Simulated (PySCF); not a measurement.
Gas-phase reaction: TiF4 + 4 NH3 = Ti(NH2)4 + 4 H + 2 F2

Energies from PySCF, thermal terms from the rigid-rotor harmonic-oscillator model, ideal gas at 1 bar. † marks an energy on the PBE0/def2-TZVP geometry and frequencies; other levels use their own. MP2 and CCSD(T) freeze the core. 6-31G* has spherical d functions here. Open shells (unrestricted): H (multiplicity 2); the rest are closed-shell singlets. B3LYP is the form with VWN-RPA correlation. Ti(NH2)4: computed as isolated molecules; such fragments, hydroxides, amides, oligomers or adducts are transient or little studied in the gas. MP2 isn't extrapolated to the basis-set limit; its ΔH°(298 K) is 2313.7 kJ in def2-SVP and 2341.2 kJ in def2-TZVPP. CCSD(T) isn't extrapolated to the basis-set limit. The harmonic model lacks anharmonicity and excited electronic states, which grow with temperature; levels with a mode under 35 cm⁻¹ are left out. Warning, large T1 diagnostic: Ti(NH2)4, TiF4 (CCSD(T)/def2-SVP†).

ΔH° and ΔS° at 298 K: B3LYP/def2-TZVP† 2346 kJ, 175 J/K; CCSD(T)/def2-SVP† 2291 kJ, 175 J/K; HF/6-31G* 2225 kJ, 169 J/K; HF/def2-TZVP† 2246 kJ, 175 J/K; M06-2X/def2-TZVP† 2308 kJ, 175 J/K; MP2/def2-TZVPP† 2341 kJ, 175 J/K.

Question: With the heat capacities included, give log10 K (1 bar) at 800, 1200, 1400, 1600, 1800 K from B3LYP/def2-TZVP†, CCSD(T)/def2-SVP†, HF/6-31G*, HF/def2-TZVP†, M06-2X/def2-TZVP†, MP2/def2-TZVPP†.

Answer: 
| T (K) | B3LYP/def2-TZVP† | CCSD(T)/def2-SVP† | HF/6-31G* | HF/def2-TZVP† | M06-2X/def2-TZVP† | MP2/def2-TZVPP† |
|---|---|---|---|---|---|---|
| 800 | -142.4 | -138.8 | -134.9 | -135.9 | -140.0 | -142.1 |
| 1200 | -90.2 | -87.8 | -85.2 | -85.9 | -88.6 | -90.0 |
| 1400 | -75.2 | -73.1 | -70.9 | -71.4 | -73.7 | -75.0 |
| 1600 | -63.8 | -62.0 | -60.1 | -60.6 | -62.6 | -63.7 |
| 1800 | -55.0 | -53.4 | -51.7 | -52.1 | -53.9 | -54.8 |
